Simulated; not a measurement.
A thermal frame of GaN (wurtzite), cell Ga48N48, with the crystal as the starting point [in the run: it stayed crystalline; mean temperature 298 K (target 300 K); density 6.08 g/cm³], from MD with PBEsol at 300 K. DFT level: PBEsol (plane waves, PAW).

plane-wave cutoff: 420 eV
k-points: Γ only
Fermi-Dirac width: 0.026 eV
spin: not polarised; no spin-orbit coupling

A check of the k-sampling: on the last frame of the same run a denser mesh moved the PBEsol forces by 0.018 eV/Å rms, the static pressure by 0.16 GPa and the free energy by -29 meV/atom.

```xyz
96
Lattice="9.5998 0.0000 0.0000 0.0000 11.0257 0.0000 0.0000 0.0000 10.3658" Properties=species:S:1:pos:R:3 pbc="T T T"
Ga    -0.1758     1.6227    -0.0104
Ga     1.4422     0.7385     2.5632
N     -0.1951     1.6925     1.9237
N      1.5121     0.8014     4.5307
Ga     1.4929     4.3092    -0.0245
Ga    -0.0535     3.4587     2.5868
N      1.5368     4.3362     1.8763
N     -0.1167     3.4703     4.5261
Ga    -0.0983     1.6146     5.1714
Ga     1.4933     0.7175     7.7127
N     -0.1226     1.6062     7.1080
N      1.5144     0.6704     9.6963
Ga     1.4850     4.4213     5.1128
Ga    -0.0995     3.4634     7.7009
N      1.5221     4.4039     6.9620
N     -0.0905     3.4954     9.5958
Ga    -0.0081     7.1596    -0.0997
Ga     1.5830     6.2110     2.4143
N      0.0278     7.1342     1.8094
N      1.4302     6.1799     4.3356
Ga     1.5114     9.9677    -0.0144
Ga    -0.0467     8.9599     2.5345
N      1.4775     9.9134     1.8851
N     -0.0667     8.9493     4.5524
Ga     0.0126     7.1182     5.1233
Ga     1.5188     6.2592     7.6366
N     -0.0564     7.1442     7.0074
N      1.6060     6.2085     9.6676
Ga     1.5283     9.9806     5.2029
Ga    -0.0190     8.9150     7.7158
N      1.5445     9.8479     7.1660
N     -0.1085     8.9410     9.6685
Ga     3.1281     1.6566     0.0431
Ga     4.6483     0.7463     2.6284
N      2.9853     1.6014     1.9368
N      4.5977     0.6927     4.5174
Ga     4.6717     4.4190    -0.1150
Ga     3.1095     3.4119     2.5665
N      4.6280     4.4235     1.8572
N      3.1005     3.5439     4.5430
Ga     3.0965     1.6472     5.1861
Ga     4.7375     0.7368     7.7551
N      3.1195     1.5084     7.1032
N      4.7514     0.7235     9.7175
Ga     4.7242     4.4377     5.1950
Ga     3.0992     3.4684     7.6087
N      4.7820     4.3202     7.1003
N      3.1260     3.4257     9.6606
Ga     3.1592     7.1963    -0.1140
Ga     4.7331     6.1894     2.5209
N      3.2661     7.1968     1.8822
N      4.5862     6.2073     4.4858
Ga     4.6833     9.8994    -0.0347
Ga     3.0889     8.9972     2.5785
N      4.6609     9.9886     1.9687
N      3.0461     8.9316     4.5710
Ga     3.0904     7.1238     5.0611
Ga     4.7005     6.2334     7.7596
N      3.0856     7.1277     7.0770
N      4.7510     6.2584     9.6896
Ga     4.5978     9.8085     5.2097
Ga     3.1658     8.9361     7.7621
N      4.7558     9.8296     7.1780
N      3.1205     9.0872     9.6478
Ga     6.2920     1.7545    -0.0027
Ga     7.8326     0.6291     2.5588
N      6.2161     1.6565     2.0050
N      7.8451     0.7607     4.4806
Ga     7.9892     4.5043    -0.0084
Ga     6.2745     3.5463     2.5841
N      7.9558     4.5063     1.9587
N      6.3011     3.4707     4.5094
Ga     6.2700     1.6642     5.1312
Ga     7.9030     0.7012     7.7967
N      6.2571     1.6308     7.0877
N      7.8732     0.7648     9.7248
Ga     7.8602     4.4846     5.0689
Ga     6.4147     3.4508     7.7207
N      7.9030     4.4564     7.0564
N      6.3884     3.6089     9.6670
Ga     6.3201     7.1165    -0.0576
Ga     8.0133     6.3962     2.5274
N      6.3306     7.1110     1.8689
N      7.9388     6.2588     4.4427
Ga     7.9049     9.8408     0.0034
Ga     6.2770     9.0228     2.4672
N      7.9579     9.9104     1.8894
N      6.2962     9.0286     4.5266
Ga     6.2935     7.1338     5.1050
Ga     7.9512     6.2421     7.7634
N      6.3537     7.0986     7.0965
N      7.9526     6.2898     9.7021
Ga     7.8362     9.9487     5.1664
Ga     6.3503     8.9004     7.8214
N      7.9334     9.8701     7.2095
N      6.2604     8.9801     9.7552
```

Forces from the machine-learned potential CHGNet 0.3.0 on some atoms (eV/Å):

```tsv
atom	Fx Fy Fz
N4	-0.356 -0.727 -0.234
N8	-0.108 -0.039 0.037
Ga22	-0.123 -0.059 0.669
Ga26	-0.093 -0.704 0.869
N27	-0.187 -0.383 0.731
Ga29	-0.615 -0.563 -0.015
Ga30	-0.559 0.635 0.162
Ga34	-0.127 0.102 -0.360
N40	0.337 -0.720 -0.255
Ga49	-0.173 0.160 0.507
N55	0.156 -0.745 -0.445
N71	-0.203 -0.524 -0.177
N80	-0.397 -0.560 0.332
Ga81	0.208 0.280 0.256
Ga82	-0.403 -1.015 -0.122
N96	0.473 -0.131 0.036
```

Task: Give the DFT forces on the same atoms (eV/Å), the static pressure (no kinetic part), the Kohn-Sham gap at the supercell's Γ point.

Result: 
```
atom              Fx Fy Fz
----  --------------------
N4    -0.467 -1.025 -0.280
N8     -0.050 -0.024 0.032
Ga22   -0.106 -0.037 0.775
Ga26   -0.072 -1.073 1.235
N27    -0.258 -0.568 1.065
Ga29  -0.758 -0.812 -0.081
Ga30    -0.797 0.905 0.243
Ga34   -0.281 0.074 -0.534
N40    0.410 -0.962 -0.341
Ga49    -0.153 0.245 0.700
N55    0.217 -0.971 -0.671
N71   -0.269 -0.696 -0.236
N80    -0.570 -0.754 0.437
Ga81     0.339 0.434 0.329
Ga82  -0.576 -1.477 -0.196
N96     0.662 -0.297 0.023
```
- static pressure (no kinetic part): -0.40 GPa
- Kohn-Sham gap at the supercell's Γ point: 1.73 eV
